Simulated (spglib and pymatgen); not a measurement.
Space group F-43m (No. 216); a = b = c = 7.3608 Å, α = β = γ = 90.00°

```
atom  site  symmetry       x       y       z
----  ----  --------  ------  ------  ------
Ce      4c      -43m  0.2500  0.2500  0.2500
Y       4a      -43m  0.0000  0.0000  0.0000
Fe     16e       .3m  0.6243  0.6243  0.6243
```

### Question
Generate every atomic position in the conventional cell.

### Answer
24 atoms, in fractional coordinates:

| atom | x | y | z |
|---|---|---|---|
| Ce | 0.2500 | 0.2500 | 0.2500 |
| Ce | 0.2500 | 0.7500 | 0.7500 |
| Ce | 0.7500 | 0.2500 | 0.7500 |
| Ce | 0.7500 | 0.7500 | 0.2500 |
| Y | 0.0000 | 0.0000 | 0.0000 |
| Y | 0.0000 | 0.5000 | 0.5000 |
| Y | 0.5000 | 0.0000 | 0.5000 |
| Y | 0.5000 | 0.5000 | 0.0000 |
| Fe | 0.1243 | 0.1243 | 0.6243 |
| Fe | 0.1243 | 0.3757 | 0.8757 |
| Fe | 0.1243 | 0.6243 | 0.1243 |
| Fe | 0.1243 | 0.8757 | 0.3757 |
| Fe | 0.3757 | 0.1243 | 0.8757 |
| Fe | 0.3757 | 0.3757 | 0.6243 |
| Fe | 0.3757 | 0.6243 | 0.3757 |
| Fe | 0.3757 | 0.8757 | 0.1243 |
| Fe | 0.6243 | 0.1243 | 0.1243 |
| Fe | 0.6243 | 0.3757 | 0.3757 |
| Fe | 0.6243 | 0.6243 | 0.6243 |
| Fe | 0.6243 | 0.8757 | 0.8757 |
| Fe | 0.8757 | 0.1243 | 0.3757 |
| Fe | 0.8757 | 0.3757 | 0.1243 |
| Fe | 0.8757 | 0.6243 | 0.8757 |
| Fe | 0.8757 | 0.8757 | 0.6243 |

The structure is the DFT-relaxed one (GGA, GGA+U or r2SCAN) of Materials Project entry mp-1226473. Analysis: spglib and pymatgen, 0.01 Å.
